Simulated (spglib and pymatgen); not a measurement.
# NaTi₂BiO₆ structure problem

An unreduced description of a crystal follows.

```
CELL_PARAMETERS angstrom
      3.85090     3.89446     0.00000
     -3.85090     3.89446     0.00000
     -3.85090     3.89446     4.23081
ATOMIC_POSITIONS crystal
  Bi 0.20950 0.11373 0.54437
  Na 0.70950 0.66008 0.49802
  O  0.70950 0.28468 0.37342
  O  0.20950 0.78468 0.37342
  O  0.44302 0.55435 0.87023
  O  0.46019 0.05442 0.85437
  O  0.95881 0.55304 0.85437
  O  0.97598 0.02139 0.87023
  Ti 0.70950 0.70231 0.95579
  Ti 0.20950 0.20231 0.95579
```

**Question.** Determine the space group and list the independent atoms.

**Answer.** Orthorhombic, point group mm2, Pearson symbol oS20; the primitive cell holds 10 atoms. Sites, in one of the equivalent choices of origin:

Space group Cmm2 (No. 35); a = 7.7018 Å, b = 7.7889 Å, c = 4.2308 Å, α = 90.00°, β = 90.00°, γ = 90.00°

| atom | site | symmetry | x | y | z |
|---|---|---|---|---|---|
| Na | 2a | mm2 | 0.0000 | 0.0000 | 0.4350 |
| Ti | 4c | ..2 | 0.2500 | 0.2500 | 0.9772 |
| Bi | 2b | mm2 | 0.0000 | 0.5000 | 0.3886 |
| O | 4c | ..2 | 0.2500 | 0.2500 | 0.5596 |
| O | 4d | .m. | 0.2665 | 0.0000 | 0.0628 |
| O | 4e | m.. | 0.0000 | 0.2493 | 0.0786 |

Structure: Materials Project mp-1220903, relaxed with DFT. By spglib and pymatgen, symprec 0.01 Å.
